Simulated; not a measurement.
Someone proposes this structure and relaxes it. [Ga(Me)2(NH2)]+ (intended: bonds 2 C–Ga, 6 C–H, 1 Ga–N, 2 H–N), positions of Ga1 and N10 exchanged.

```xyz
12

Ga     1.4522    -0.4372     1.2406
C     -1.4028    -1.3955    -0.0560
H     -1.0431    -2.3325    -0.4856
H     -2.2150    -1.0248    -0.6844
H     -1.8083    -1.6197     0.9328
C      0.2290     1.7593    -0.8740
H      0.9294     1.6870    -1.7097
H      0.5933     2.5384    -0.2000
H     -0.7393     2.0698    -1.2742
N      0.0940    -0.0277     0.0878
H      2.2651     0.1395     1.4046
H      1.6454    -1.3566     1.6180
```
Charge +1, spin multiplicity 2.

**Question.** Where does a relaxation with PBE0/def2-TZVP, unrestricted take it?

**Answer.** After 30 energy evaluations the energy has fallen by 374.0 kcal/mol and it rearranges. Against the start: Newly counted as bonds: C2–N10 (2.03 → 1.43 Å), C6–N10 (2.03 → 1.43 Å). The end point (C2): minimum.

Final geometry:
Bond lengths (Å): Ga1–N10 2.016, Ga1–H11 1.540, Ga1–H12 1.540, C2–H3 1.089, C2–H4 1.095, C2–H5 1.102, C2–N10 1.430, C6–H7 1.102, C6–H8 1.089, C6–H9 1.096, C6–N10 1.430; angles (°): N10–Ga1–H11 107.7, N10–Ga1–H12 107.7, H11–Ga1–H12 144.7, H3–C2–H4 110.9, H3–C2–H5 108.5, H3–C2–N10 111.4, H4–C2–H5 106.4, H4–C2–N10 110.8, H5–C2–N10 108.6, H7–C6–H8 108.5, H7–C6–H9 106.4, H7–C6–N10 108.6, H8–C6–H9 110.9, H8–C6–N10 111.4, H9–C6–N10 110.8, Ga1–N10–C2 121.9, Ga1–N10–C6 121.9, C2–N10–C6 116.3.

Another start of this set ends 27.3 kcal/mol lower at this level (bonds 2 C–Ga, 5 C–H, 1 Ga–N, 3 H–N; Cs). At the end point <S²> = 0.76. Bonds are judged by distance (1.2 times the sum of covalent radii, 1.32 for bridging hydrogen, 1.5 where pieces are held stiffly; atoms across a flat four-ring of two O, N, S or halogen bridges, and doubly bridged s-block atoms, are not joined).
